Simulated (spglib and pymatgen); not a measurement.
Space group F-43m (No. 216); a = b = c = 8.3659 Å, α = β = γ = 90.00°

```json
[
 {"atom": "Ti", "site": "4a", "symmetry": "-43m", "x": "0.0000", "y": "0.0000", "z": "0.0000"},
 {"atom": "Ni", "site": "16e", "symmetry": ".3m", "x": "0.3742", "y": "0.3742", "z": "0.3742"},
 {"atom": "Ge", "site": "4d", "symmetry": "-43m", "x": "0.7500", "y": "0.7500", "z": "0.7500"},
 {"atom": "O", "site": "16e", "symmetry": ".3m", "x": "0.1274", "y": "0.1274", "z": "0.1274"},
 {"atom": "O", "site": "16e", "symmetry": ".3m", "x": "0.6251", "y": "0.6251", "z": "0.6251"}
]
```

Problem. Do the factor-group analysis of the Γ-point phonons.

Solution. Point group -43m, 14 atoms in the primitive cell, 42 modes. Γ = 3A1 + 3E + 3T1 + 8T2. Acoustic: T2. IR active: 7T2. Raman active: 3A1 + 3E + 7T2. Silent: 3T1. (Labels as in phonopy's character tables, standard setting.)

Problem. State what symmetry allows for the dielectric, piezoelectric and elastic tensors.

Solution. 
```
Item                                                                                   Result
------------------------  -------------------------------------------------------------------
Point group                                                                              -43m
Centre of inversion                                                                        no
Chiral (Sohncke) group                                                                     no
Spontaneous polarisation                                                            forbidden
Dielectric tensor                                       1 independent; non-zero ε11, ε22, ε33
Piezoelectric tensor                                    1 independent; non-zero d14, d25, d36
Elastic tensor            3 independent; non-zero C11, C12, C13, C22, C23, C33, C44, C55, C66
```

(Cartesian frame: a along x, b in the xy plane; Voigt indices.)

The structure is the DFT-relaxed one (GGA, GGA+U or r2SCAN) of Materials Project entry mp-1216682. Worked out with spglib and pymatgen to 0.01 Å.
